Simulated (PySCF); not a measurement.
Gas-phase reaction: SnH2 + 4 HBr ⇌ SnBr4 + 6 H

Method: PySCF energies plus ideal-gas RRHO corrections (1 bar). † marks an energy on the PBE0/def2-TZVP geometry and frequencies; other levels use their own. MP2 and CCSD(T) freeze the core. Open shells (unrestricted): H (multiplicity 2); the rest are closed-shell singlets. B3LYP is the form with VWN-RPA correlation. Sn: scalar-relativistic def2 core potential, no spin-orbit coupling. Br: all electrons, no relativistic terms. SnH2: computed as isolated molecules; such fragments, hydroxides, amides, oligomers or adducts are transient or little studied in the gas. MP2 isn't extrapolated to the basis-set limit; its ΔH°(298 K) is 750.7 kJ in def2-SVP and 796.7 kJ in def2-TZVPP. CCSD(T) isn't extrapolated to the basis-set limit. The harmonic model lacks anharmonicity and excited electronic states, which grow with temperature; levels with a mode under 35 cm⁻¹ are left out. Soft modes under 120 cm⁻¹ make the harmonic entropy rough for SnBr4.

```json
[
 {"level": "B3LYP/def2-TZVP†", "ΔE electronic, kJ": "1001", "ΔH°(298 K), kJ": "938", "ΔS°(298 K), J/K": "79", "ΔG°(1200 K), kJ": "789"},
 {"level": "CCSD(T)/def2-SVP†", "ΔE electronic, kJ": "931", "ΔH°(298 K), kJ": "868", "ΔS°(298 K), J/K": "79", "ΔG°(1200 K), kJ": "720"},
 {"level": "MP2/def2-TZVPP†", "ΔE electronic, kJ": "860", "ΔH°(298 K), kJ": "797", "ΔS°(298 K), J/K": "79", "ΔG°(1200 K), kJ": "648"},
 {"level": "PBE/def2-TZVP†", "ΔE electronic, kJ": "912", "ΔH°(298 K), kJ": "849", "ΔS°(298 K), J/K": "79", "ΔG°(1200 K), kJ": "700"},
 {"level": "PBE0/def2-SVP†", "ΔE electronic, kJ": "911", "ΔH°(298 K), kJ": "848", "ΔS°(298 K), J/K": "79", "ΔG°(1200 K), kJ": "699"},
 {"level": "PBE0/def2-TZVP", "ΔE electronic, kJ": "900", "ΔH°(298 K), kJ": "836", "ΔS°(298 K), J/K": "79", "ΔG°(1200 K), kJ": "688"},
 {"level": "LDA/def2-TZVP†", "ΔE electronic, kJ": "1006", "ΔH°(298 K), kJ": "943", "ΔS°(298 K), J/K": "79", "ΔG°(1200 K), kJ": "794"},
 {"level": "ωB97X-V/def2-TZVP†", "ΔE electronic, kJ": "925", "ΔH°(298 K), kJ": "862", "ΔS°(298 K), J/K": "79", "ΔG°(1200 K), kJ": "713"}
]
```
ΔH° is lowest at MP2/def2-TZVPP† and highest at LDA/def2-TZVP†. No reference value is set beside these.
